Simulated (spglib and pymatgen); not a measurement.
**K$_{2}$Mn(NbCl$_{3}$)$_{6}$: one structure**

The cell below is in an arbitrary setting: basis, origin, orientation and order of atoms are not standard.

```xyz
27
Lattice="-7.0019 13.2454 -9.8188 6.1104 -3.5270 7.2247 14.2932 -9.2215 5.6166" Properties=species:S:1:pos:R:3 pbc="T T T"
Cl     2.6069     6.6292    -5.6282
Cl    15.4921    -8.4580     6.8229
Cl     6.0203    -2.4097     2.4598
Cl    14.7411    -5.0209     7.1438
Cl     2.7963     5.0460    -0.8657
Cl    12.2012    -4.1971     4.9764
Cl    12.1294    -1.0417     3.4883
Cl     7.1500    -4.2681     5.4291
Cl     6.1418     3.9421    -0.6030
Cl     6.2092     0.8332     0.8659
Cl     0.3280     2.8593    -1.5194
Cl     3.7388    -0.0602     3.3737
Cl     8.7901     0.0108     2.9210
Cl     3.8093     1.6794    -1.3345
Cl    11.1020     0.8083     0.6595
Cl     0.2209     5.8858    -3.0652
Cl     9.5017    -3.5897     2.6448
Cl     9.7308    -5.0906     7.4842
K      3.7500     3.1349     1.8932
K     12.1901    -7.3924     6.4570
Mn     7.9700    -2.1287     4.1750
Nb     0.3026     8.0557    -1.8850
Nb    -3.6519    10.8788    -7.2377
Nb     6.4796     1.6363    -1.4557
Nb     0.3526     5.3873    -0.6501
Nb     8.6355     0.9324     0.4163
Nb    15.5874    -9.6447     9.0002
```

**Question.** What is the symmetry of this crystal? Give space group, standard cell and sites.

**Answer.** Trigonal, point group -3, Pearson symbol hR27; the primitive cell holds 27 atoms. Sites, in one of the equivalent choices of origin:

Space group R-3, hexagonal axes (No. 148); a = 9.328 Å, b = 9.328 Å, c = 25.626 Å, α = 90.00°, β = 90.00°, γ = 120.00°

```json
[
 {"atom": "K", "site": "6c", "symmetry": "3.", "x": "0.0000", "y": "0.0000", "z": "0.2779"},
 {"atom": "Mn", "site": "3a", "symmetry": "-3.", "x": "0.0000", "y": "0.0000", "z": "0.0000"},
 {"atom": "Nb", "site": "18f", "symmetry": "1", "x": "0.0423", "y": "0.2000", "z": "0.5468"},
 {"atom": "Cl", "site": "18f", "symmetry": "1", "x": "0.0522", "y": "0.2463", "z": "0.1675"},
 {"atom": "Cl", "site": "18f", "symmetry": "1", "x": "0.2419", "y": "0.2145", "z": "0.0584"},
 {"atom": "Cl", "site": "18f", "symmetry": "1", "x": "0.0990", "y": "0.4815", "z": "0.0562"}
]
```

The structure is the DFT-relaxed one (GGA, GGA+U or r2SCAN) of Materials Project entry mp-570972. Worked out with spglib and pymatgen to 0.01 Å.
